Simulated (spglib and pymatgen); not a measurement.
Simulated powder pattern, Co Kα, λ = 1.79026 Å (kinematic, ideal powder, no thermal factors, no anomalous dispersion; the 14 strongest lines at most, above 1 %, up to 2θ = 90°):

| 2θ (°) | I/Imax (%) |
|---|---|
| 17.86 | 14 |
| 25.37 | 18 |
| 31.20 | 100 |
| 36.18 | 35 |
| 47.58 | 14 |
| 52.10 | 55 |
| 54.68 | 8.1 |
| 55.52 | 9.1 |
| 61.99 | 60 |
| 65.07 | 12 |
| 67.34 | 3.8 |
| 76.79 | 9.3 |
| 85.18 | 20 |
| 87.95 | 11 |

Problem. Pick the candidate that matches the pattern.
(A) KMnF3, Pnma (No. 62), a = 5.8938 Å, b = 8.3366 Å, c = 5.9201 Å, α = β = γ = 90.00°
(B) NaYF4, P1 (No. 1), a = 5.9463 Å, b = 6.8929 Å, c = 6.8983 Å, α = 61.41°, β = 64.53°, γ = 64.49°
(C) K2HfF6, C2/c (No. 15), a = 6.5232 Å, b = 11.3354 Å, c = 6.8310 Å, α = γ = 90.00°, β = 90.92°
(D) KY3F10, Fm-3m (No. 225), a = b = c = 11.5305 Å, α = β = γ = 90.00°

Solution. D, KY3F10, Fm-3m (No. 225), a = b = c = 11.5305 Å, α = β = γ = 90.00°

Other candidates: K2HfF6, DFT-relaxed, Materials Project mp-14128; KMnF3, DFT-relaxed, Materials Project mp-558046; NaYF4, DFT-relaxed, Materials Project mp-1220768.

Structure: Materials Project mp-2943, relaxed with DFT. Worked out with spglib and pymatgen to 0.01 Å.
